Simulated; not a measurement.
# BeBrF (built on the sites of a database entry of BaBrF): from the cell to its phonons, part 3 of 3

Aim: the vibrations of BeBrF (built on the sites of a database entry of BaBrF), their spectra, and whether the structure is stable.

DFT PBEsol, scalar-relativistic, plane waves, PAW.

So far. Step 4 (Relaxing to small forces for the phonons): The largest force component left is 0.080 meV/Å and the pressure is 0.002 GPa, within the tolerances set. The cell now holds 14.52 Å³/atom. Step 5 (Linear response at the zone centre): Before it was imposed, the acoustic sum rule was missed by 5.1e-5 eV/Å² and the charge sum rule by 0.0051 e. Small misses are needed for a sound result but don't prove that mesh and cutoff are converged. The relaxed cell has a = 3.244, c = 8.278 Å (conventional setting).

The structure was built from a prototype and need not be the compound's stable phase.

## Step 6: The dispersion

Stability and thermal properties need the whole zone. Linear response on a 4×4×2 q mesh gives force constants as far as a supercell of that size would, and the tensors from the zone-centre run are typed in so that the long-range dipole term is interpolated apart.

File input.yaml:

```yaml
crystal:
  lattice:
    - [3.2443410384, 0.0, 0.0]
    - [0.0, 3.2443410384, 0.0]
    - [0.0, 0.0, 8.2784535916]
  atoms:
    - { symbol: Be, position: [0.5, 0.0, 0.1226424927] }
    - { symbol: Be, position: [0.0, 0.5, 0.8773575073] }
    - { symbol: Br, position: [0.5, 0.0, 0.7050946705] }
    - { symbol: Br, position: [0.0, 0.5, 0.2949053295] }
    - { symbol: F, position: [0.0, 0.0, 0.0] }
    - { symbol: F, position: [0.5, 0.5, 0.0] }
kpoints:
  mp_grid: { grid: [8, 8, 4] }
hamiltonian:
  xc: pbesol
scf:
  occupations: { method: fixed }
output:
  eigenvalues: true
phonons:
  method: dfpt
  qmesh: [4, 4, 2]
  temperatures: { t_max: 1000, t_step: 50 }
  qpath:
    path:
      - [[0.0, 0.0, 0.0], [0.0, 0.5, 0.0], [0.5, 0.5, 0.0], [0.0, 0.0, 0.0], [0.0, 0.0, 0.5], [0.0, 0.5, 0.5], [0.5, 0.5, 0.5], [0.0, 0.0, 0.5]]
      - [[0.0, 0.5, 0.0], [0.0, 0.5, 0.5]]
      - [[0.5, 0.5, 0.0], [0.5, 0.5, 0.5]]
    npoints: 10
  non_analytic_term:
    high_frequency_dielectric_tensor: [[4.7929, 0.0, 0.0], [0.0, 4.7929, 0.0], [0.0, 0.0, 3.3812]]
    born_effective_charges:
      - { species: Be, tensor: [[2.9519, 0.0, 0.0], [0.0, 2.9519, 0.0], [0.0, 0.0, 2.0641]] }
      - { species: Be, tensor: [[2.9519, 0.0, 0.0], [0.0, 2.9519, 0.0], [0.0, 0.0, 2.0641]] }
      - { species: Br, tensor: [[-1.6854, 0.0, 0.0], [0.0, -1.6854, 0.0], [0.0, 0.0, -0.5092]] }
      - { species: Br, tensor: [[-1.6854, 0.0, 0.0], [0.0, -1.6854, 0.0], [0.0, 0.0, -0.5092]] }
      - { species: F, tensor: [[-1.2665, 0.0, 0.0], [0.0, -1.2665, 0.0], [0.0, 0.0, -1.5549]] }
      - { species: F, tensor: [[-1.2665, 0.0, 0.0], [0.0, -1.2665, 0.0], [0.0, 0.0, -1.5549]] }
    source: "zone-centre run at this cell"
```

Launch:

```
dft run input.yaml --threads 8 --pin off --max-ram 14336MiB --backend cpu --events-out ev --progress --plain --runs-dir out
```

Numbers of over 12 decimals in the logs are rounded to 6 here.

The log of the run:

```text
Warning: phonons: the dynamical matrix that this run interpolates holds no multipole term above the dipole-dipole one, and a site of this crystal is no centre of inversion, so its interpolated transverse optical and acoustic branches and sound speeds can stay off near Gamma, and the density of states and the thermodynamics with them. What a run solves at a wave vector of phonons.qpoints, Gamma apart, where the deck admits one, is free of this, and under fd what a larger phonons.supercell samples
[...]
Crystal: 6 atoms, lattice volume = 87.137 Å³
Basis set: ecut = 420 eV, 1707 PW (Γ), exchange–correlation on 48×48×120 points (8 copies of the dense FFT grid, shifted against one another)
Bands: 22, of which v1, the nominal top of the filled ones, is band 16 counted from 1 (15 counted from 0)
Symmetry: 16 space group operations
k-points: 45 of 256
[...]
SCF iter   1: F=—  HF=-7257.197464 eV  |F-HF|=—  |Δ(HF+E_count)|=         —  Δρ=1.18e-2  dr2=1.17e-1  ethr=1.77e-3  ⟨swp⟩=5.8  Hψ=4808  notcnv=0  defer=180
[...]
SCF iter  10: F=-7257.166407 eV  HF=-7257.166407 eV  |F-HF|=1.82e-12  |Δ(HF+E_count)|=  2.55e-11  Δρ=2.57e-8  dr2=1.15e-12  ethr=1.00e-12  ⟨swp⟩=14.1  Hψ=6690  notcnv=0
SCF 1 converged in 10 iterations: F = -7257.166407 eV  dr2 = 1.15e-12
[...]
NSCF: frozen V_eff on 45 k-points
[...]
DFPT response loops at q = (0, 0, 0) (fractional): preconditioner auto → Resta (q_TF=auto, 2.309 Å⁻¹)  ε∞=7.5 (no band partly filled); β = 1.00, the filter's whole step (`scf.mixing.beta` (0.50) is not read by the response loops at its default; to damp them type it under 1.00, their step now; it binds the ground state too); Broyden in place of MSR1
[...]
SCF converged after 10 iterations
Free energy (F): -7257.166407 eV
[...]
Internal energy: -7257.166407 eV  (E = F + TS)
E sigma→0 (E₀):  -7257.166407 eV
Fermi energy:    5.600891 eV
[...]
--- Band table (eV; the first three rows and the last of 45) ---
  k-point 0: bands = [... 12 lower, 4.7624, 4.7624, 4.8694, 4.8694, 8.0834, 8.8800, 10.2066, 11.7823, ... 2 higher]
  k-point 1: bands = [... 12 lower, 4.6970, 4.6970, 4.9398, 4.9398, 8.3039, 8.8362, 10.2702, 11.6715, ... 2 higher]
  k-point 2: bands = [... 12 lower, 4.6577, 4.6577, 4.9842, 4.9842, 8.6051, 8.7040, 10.3633, 11.5182, ... 2 higher]
  k-point 44: bands = [... 12 lower, 2.0758, 2.0758, 4.0687, 4.0687, 6.6605, 6.6605, 11.0599, 11.0599, ... 2 higher]
--- Phonons (Γ-DFPT): 6 representative perturbations + reference (Σ response iterations 20) ---
  ASR residual: 5.688e-5 → 0.000e0 eV/Å²; symmetrization residual: 7.197e-7 eV/Å²
  ASR residual per site (eV/Å²): 5.69e-5 5.69e-5 1.54e-5 1.54e-5 1.75e-6 1.75e-6
[...]
--- Phonons (arbitrary-q DFPT): 12 irreducible q on the 4×4×2 mesh ---
  q = [0.0000, 0.0000, 0.0000] (star 1, of the zone-centre solve; hermiticity 1.65e-7, symmetrization 1.39e-13): -347.66 -347.66 -326.99 -326.99 -57.67 -57.67 -55.18 -55.18 -0.00 -0.00 0.00 146.06 188.61 284.54 460.62 497.19 497.19 541.66
  q = [0.0000, 0.0000, -0.5000] (star 1, 6 solved perturbations in 360 linear systems a pass and spin channel, the states on 75 of 256 k-point pairs; hermiticity 1.41e-7, symmetrization 1.98e-13): -347.13 -347.13 -327.38 -327.38 -58.64 -58.64 -56.94 -56.94 16.05 16.05 23.13 144.14 188.60 295.49 497.06 497.06 542.07 638.03
  q = [0.0000, 0.2500, 0.0000] (star 4, 9 solved perturbations on 120 of 256 k-point pairs; hermiticity 3.65e-7, symmetrization 1.51e-14): -343.35 -328.80 -290.12 -103.73 -92.70 -81.70 -64.13 92.74 121.68 154.09 189.44 197.21 212.40 283.30 364.81 463.83 504.88 558.18
[...]
sum rule: each row above includes the acoustic sum rule's correction from the zone centre's row sums; it moved no ω² by more than (1.31 cm⁻¹)²
  mesh force constants: q→R imaginary residual 4.73e-18; ASR residual 5.688e-5 → 0.000e0 eV/Å²; symmetrization residual 5.329e-15 eV/Å²
  interpolated dispersion: 94 rows × 18 modes
  density of states and harmonic sums: on the 20×20×8 q-mesh, interpolated from the force constants of a 4×4×2 supercell (with the dipole–dipole term of supplied tensors)
  largest difference from the sums on the solved wave vectors: F 4.31e-2 eV, S 4.91e-5 and C_V 9.73e-6 eV/K
  zero-point energy: 0.188204 eV/cell   skipped modes (ω ≤ 0): 2262, of them read as no rigid motion or as one in doubt: 2259 (6.899e0 modes/cell left out, lowest -347.66 cm⁻¹)   left out of the sums: 3.83e-1 of the cell's modes: C_V's classical limit lies that fraction below 3 k_B per atom; for a crystal, a wire or a layer, F and S can be off by more, and a phonons.interpolated_qmesh denser along its periods is the remedy for the sampling
```

It took 2.1 min on 8 threads of AMD EPYC 9R14 (Zen 4), shared host; peak memory 1.2 GiB.

Numbers from this step:

- sum-rule residual before enforcement: 5.69e-5 eV/Å²
- lowest frequency on the path: -347.7 cm⁻¹
- highest frequency on the path or at a solved wavevector: 638.1 cm⁻¹
- lowest mode on the q mesh (acoustic modes at Γ apart): -347.7 cm⁻¹

Frequencies (cm⁻¹) solved at each irreducible wavevector; negative means imaginary. Frequencies by wavevector, by row:

| q in reciprocal lattice units | star | mode 1 | mode 2 | mode 3 | mode 4 | mode 16 | mode 17 | mode 18 |
| --- | --- | --- | --- | --- | --- | --- | --- | --- |
| 0 0 0 | 1 | -347.7 | -347.7 | -327 | -327 | 497.2 | 497.2 | 541.7 |
| 0 0 -0.5 | 1 | -347.1 | -347.1 | -327.4 | -327.4 | 497.1 | 542.1 | 638 |
| 0 0.25 0 | 4 | -343.4 | -328.8 | -290.1 | -103.7 | 463.8 | 504.9 | 558.2 |
| 0 0.25 -0.5 | 4 | -343.4 | -328.7 | -290.5 | -110.1 | 463.8 | 520.8 | 532.8 |
| 0 -0.5 0 | 2 | -326.6 | -326.6 | -271.4 | -271.4 | 363.6 | 532 | 532 |
| 0 -0.5 -0.5 | 2 | -326.7 | -326.7 | -270.1 | -270.1 | 363.6 | 534 | 534 |
| 0.25 0.25 0 | 4 | -339.2 | -306.8 | -209.2 | -202.1 | 376.8 | 528.1 | 536.2 |
| 0.25 0.25 -0.5 | 4 | -338.6 | -306.3 | -214.9 | -198.5 | 376.4 | 529.9 | 531.5 |
| 0.25 -0.5 0 | 4 | -315.1 | -315.1 | -263.2 | -263.2 | 382.8 | 526.4 | 526.4 |
| 0.25 -0.5 -0.5 | 4 | -316 | -316 | -263.5 | -263.5 | 384.9 | 527.2 | 527.2 |
| -0.5 -0.5 0 | 1 | -323.9 | -323.9 | -240 | -240 | 376.4 | 545.6 | 545.6 |
| -0.5 -0.5 -0.5 | 1 | -323.3 | -323.3 | -240 | -240 | 374.5 | 545.6 | 545.6 |

Interpolated from a 4×4×2 q mesh, with the LO-TO term (at Γ the limit along the path; where Γ stands inside the path, tables give the limit on arrival). The phonon branches at the labelled points (cm⁻¹):

| point | branch 1 | branch 2 | branch 3 | branch 4 | branch 15 | branch 16 | branch 17 | branch 18 |
| --- | --- | --- | --- | --- | --- | --- | --- | --- |
| Γ | -348 | -327 | -327 | -58 | 461 | 497 | 497 | 542 |
| halfway | -343 | -329 | -290 | -104 | 365 | 464 | 505 | 558 |
| X | -327 | -327 | -272 | -272 | 364 | 364 | 532 | 532 |
| halfway | -315 | -315 | -263 | -263 | 383 | 383 | 526 | 526 |
| M | -324 | -324 | -240 | -240 | 376 | 376 | 546 | 546 |
| halfway | -339 | -307 | -209 | -202 | 339 | 377 | 528 | 536 |
| Γ | -348 | -327 | -327 | -58 | 461 | 497 | 497 | 542 |
| halfway | -347 | -347 | -327 | -327 | 497 | 497 | 542 | 638 |
| Z | -347 | -347 | -327 | -327 | 497 | 497 | 542 | 638 |
| halfway | -343 | -329 | -290 | -110 | 382 | 464 | 521 | 533 |
| R | -327 | -327 | -270 | -270 | 364 | 364 | 534 | 534 |
| halfway | -316 | -316 | -264 | -264 | 385 | 385 | 527 | 527 |
| A | -323 | -323 | -240 | -240 | 374 | 374 | 546 | 546 |
| halfway | -339 | -306 | -215 | -198 | 338 | 376 | 530 | 532 |
| Z | -347 | -347 | -327 | -327 | 497 | 497 | 542 | 638 |
| jump to X | -327 | -327 | -272 | -272 | 364 | 364 | 532 | 532 |
| halfway | -327 | -327 | -271 | -271 | 364 | 364 | 533 | 533 |
| R | -327 | -327 | -270 | -270 | 364 | 364 | 534 | 534 |
| jump to M | -324 | -324 | -240 | -240 | 376 | 376 | 546 | 546 |
| halfway | -324 | -324 | -240 | -240 | 375 | 375 | 546 | 546 |
| A | -323 | -323 | -240 | -240 | 374 | 374 | 546 | 546 |

Tetrahedra on a 20×20×8 mesh, mean over bins of 10 cm-1. Interpolated from a 4×4×2 q mesh. Table of phonon density of states by wavenumber; read off at these points:

wavenumber (cm⁻¹), phonon density of states (1/cm⁻¹/cell) and a bar:
```
     -345     0.0267 ###########
     -325     0.0704 ##############################
     -315     0.0418 ##################
     -275     0.0138 ######
     -245     0.0201 #########
     -205     0.0118 #####
     -175     0.0082 ###
     -145     0.0228 ##########
     -105     0.0150 ######
      -75     0.0137 ######
      -35     0.0152 ######
       -5     0.0101 ####
       35     0.0145 ######
       65     0.0188 ########
       95     0.0138 ######
      135     0.0377 ################
      165     0.0475 ####################
      205     0.0205 #########
      235     0.0111 #####
      265     0.0182 ########
      285     0.0305 #############
      305     0.0171 #######
      335     0.0047 ##
      375     0.0269 ###########
      385     0.0358 ###############
      405     0.0092 ####
      445     0.0058 ##
      475     0.0052 ##
      505     0.0038 ##
      525     0.0694 ##############################
      545     0.0329 ##############
      575     0.0004 
      615     0.0002 
      645     0.0000
```

The partial phonon density of states has structure finer than the step of the table below, so its rows give means over 25 cm⁻¹, whole bins alone (the curve runs from -358 to 667 cm⁻¹). Peaks (cm⁻¹: height): Be -325.4: 0.0522, -254.5: 0.0204, 383.6: 0.0155, 531.9: 0.0221; Br -125.6: 0.0154, -41.8: 0.0170, 48.4: 0.0151, 164.5: 0.0347; F -132.1: 0.00632, 286.9: 0.0204, 525.4: 0.0389.

Phonopy on the run's constants, 17x17x7 mesh, Gaussian sigma 7.3 cm-1. Interpolated from a 4×4×2 q mesh. Table of partial phonon density of states by wavenumber; means over each step; values in 1/cm⁻¹/cell:

| wavenumber (cm⁻¹) | Be | Br | F |
| --- | --- | --- | --- |
| -325 | 0.0458 | 8.7e-4 | 0.00264 |
| -300 | 0.0255 | 6.8e-4 | 0.00127 |
| -275 | 0.0145 | 8.9e-4 | 5.6e-4 |
| -250 | 0.0174 | 0.00154 | 0.00164 |
| -225 | 0.0101 | 0.00101 | 0.00480 |
| -200 | 0.00463 | 6.7e-4 | 0.00510 |
| -175 | 0.00299 | 0.00171 | 0.00510 |
| -150 | 0.00337 | 0.00997 | 0.00510 |
| -125 | 0.00366 | 0.0144 | 0.00528 |
| -100 | 0.00178 | 0.00933 | 0.00325 |
| -75 | 0.00165 | 0.0108 | 0.00465 |
| -50 | 0.00176 | 0.0152 | 0.00487 |
| -25 | 8.0e-4 | 0.00793 | 0.00221 |
| 0 | 3.3e-4 | 0.00346 | 7.5e-4 |
| 25 | 0.00108 | 0.0107 | 0.00359 |
| 50 | 9.3e-4 | 0.0141 | 0.00412 |
| 75 | 9.6e-4 | 0.0126 | 0.00465 |
| 100 | 9.5e-4 | 0.0160 | 0.00219 |
| 125 | 0.00185 | 0.0315 | 0.00309 |
| 150 | 0.00424 | 0.0340 | 0.00369 |
| 175 | 0.00490 | 0.0237 | 0.00520 |
| 200 | 0.00425 | 0.00623 | 0.00727 |
| 225 | 0.00293 | 0.00240 | 0.00675 |
| 250 | 0.00231 | 0.00156 | 0.00947 |
| 275 | 0.00365 | 0.00264 | 0.0169 |
| 300 | 0.00288 | 0.00223 | 0.0167 |
| 325 | 0.00211 | 8.6e-4 | 0.0108 |
| 350 | 0.00575 | 8.7e-4 | 0.0107 |
| 375 | 0.0132 | 8.9e-4 | 0.0112 |
| 400 | 0.00585 | 3.4e-4 | 0.00870 |
| 425 | 0.00110 | 9.5e-5 | 0.00569 |
| 450 | 6.2e-4 | 4.9e-5 | 0.00484 |
| 475 | 3.4e-4 | 3.6e-5 | 0.00483 |
| 500 | 0.00151 | 3.8e-5 | 0.00716 |
| 525 | 0.0161 | 2.4e-4 | 0.0322 |
| 550 | 0.0121 | 1.2e-4 | 0.0116 |
| 575 | 6.9e-4 | 2.9e-6 | 2.7e-4 |
| 600 | 2.0e-4 | 0 | 9.5e-5 |
| 625 | 7.3e-5 | 0 | 3.0e-5 |
| 650 | 4.4e-5 | 0 | 1.7e-5 |

Symmetry leaves 12 wavevectors to solve. The lowest mode among them, the acoustic zeros apart, lies at Γ and is imaginary, 347.7i cm⁻¹, so the energy falls along it.

## Step 7: Isotope substitution

An isotope changes the mass and not the force constants, so no new electronic calculation is needed; the shifts show which modes move this element.

The same force constants with the mass of Br changed from 79.904 to 80.916 u (phonopy, no LO-TO term). Both lists are sorted by frequency; levels can cross, so a row need not hold one and the same mode. Modes under 3 cm⁻¹ are left out. Isotope shifts, by row, the first 40 of 60 rows:

| q | rank | natural mass (cm⁻¹) | changed mass (cm⁻¹) |
| --- | --- | --- | --- |
| 0 0 0 | 1 | -347.7 | -347.6 |
| 0 0 0 | 2 | -347.7 | -347.6 |
| 0 0 0 | 3 | -327 | -326.9 |
| 0 0 0 | 4 | -327 | -326.9 |
| 0 0 0 | 5 | -57.67 | -57.58 |
| 0 0 0 | 6 | -57.67 | -57.58 |
| 0 0 0 | 7 | -55.18 | -54.85 |
| 0 0 0 | 8 | -55.18 | -54.85 |
| 0 0 0 | 12 | 146.1 | 145.2 |
| 0 0 0 | 13 | 188.6 | 188.6 |
| 0 0 0 | 14 | 284.5 | 284.1 |
| 0 0 0 | 15 | 460.6 | 460.6 |
| 0 0 0 | 16 | 497.2 | 497.2 |
| 0 0 0 | 17 | 497.2 | 497.2 |
| 0 0 0 | 18 | 541.7 | 541.6 |
| 0 0 -0.5 | 1 | -347.1 | -347.1 |
| 0 0 -0.5 | 2 | -347.1 | -347.1 |
| 0 0 -0.5 | 3 | -327.4 | -327.3 |
| 0 0 -0.5 | 4 | -327.4 | -327.3 |
| 0 0 -0.5 | 5 | -58.64 | -58.28 |
| 0 0 -0.5 | 6 | -58.64 | -58.28 |
| 0 0 -0.5 | 7 | -56.94 | -56.87 |
| 0 0 -0.5 | 8 | -56.94 | -56.87 |
| 0 0 -0.5 | 9 | 16.05 | 15.97 |
| 0 0 -0.5 | 10 | 16.05 | 15.97 |
| 0 0 -0.5 | 11 | 23.13 | 23.02 |
| 0 0 -0.5 | 12 | 144.1 | 143.2 |
| 0 0 -0.5 | 13 | 188.6 | 188.6 |
| 0 0 -0.5 | 14 | 295.5 | 295 |
| 0 0 -0.5 | 15 | 497.1 | 497.1 |
| 0 0 -0.5 | 16 | 497.1 | 497.1 |
| 0 0 -0.5 | 17 | 542.1 | 542 |
| 0 0 -0.5 | 18 | 638 | 638 |
| 0 0.25 0 | 1 | -343.4 | -343.3 |
| 0 0.25 0 | 2 | -328.8 | -328.8 |
| 0 0.25 0 | 3 | -290.1 | -290 |
| 0 0.25 0 | 4 | -103.7 | -103.1 |
| 0 0.25 0 | 5 | -92.7 | -92.14 |
| 0 0.25 0 | 6 | -81.7 | -81.49 |
| 0 0.25 0 | 7 | -64.13 | -63.9 |

A mode of this element alone would shift by -0.63 %. The highest zone-centre frequency without the field goes from 541.7 to 541.6 cm⁻¹ (-0.0 %).

## Step 8: Results

| Item | Value |
| --- | --- |
| space group after relaxation (within 0.01 Å) | P4/nmm |
| volume per atom | 14.5 Å³ |
| gap on the k-mesh | 1.06 eV |
| highest optical mode at the zone centre (no LO-TO term) | 542 cm⁻¹ |
| top of the zone-centre spectrum with the field | 638 cm⁻¹ |
| lowest optical zone-centre mode | -348 cm⁻¹ |
| mean high-frequency dielectric constant | 4.32 |
| largest Born charge (third of the trace) | 2.66 e |
| lowest mode on the q mesh (acoustic modes at Γ apart) | -348 cm⁻¹ |
| highest frequency on the path or at a solved wavevector | 638 cm⁻¹ |
| imaginary modes on the 4×4×2 q mesh | yes |

What this shows: Modes are clearly imaginary (beyond 10i cm⁻¹) at 12 of the 12 irreducible wavevectors, most at Γ (347.7i cm⁻¹), so this structure is not a minimum of the energy. Without the field, the optical modes at Γ span -348 to 542 cm⁻¹ (negative means imaginary). The highest mode in this list at Γ, 541.7 cm⁻¹, is mostly motion of Be (99 % of the kinetic energy). With the macroscopic field of the longitudinal modes the top of the zone-centre spectrum lies at 638 cm⁻¹, against 542 cm⁻¹ without it. Among the real modes, the strongest infrared line is at 461 cm⁻¹. With the field response the log warns that the k mesh is coarse for the force constants too, so the frequencies may not be converged. The program warns that the interpolation holds no quadrupole term, so branches close to Γ can be off in this crystal. The starting cell was built on a prototype and not taken from a measurement, so the phase need not exist. These are harmonic frequencies at zero temperature: anharmonic shifts, linewidths and thermal expansion are left out.

[Logs are printed without paths, hosts, clocks, repeated set-up lines and the standing remarks that a program may print on its own settings, such as how far it seeks lower states.]

[Hosts, paths, dates, database ids (printed as entryN), source tags and the programs' standing remarks are cut or masked in the printed files.]
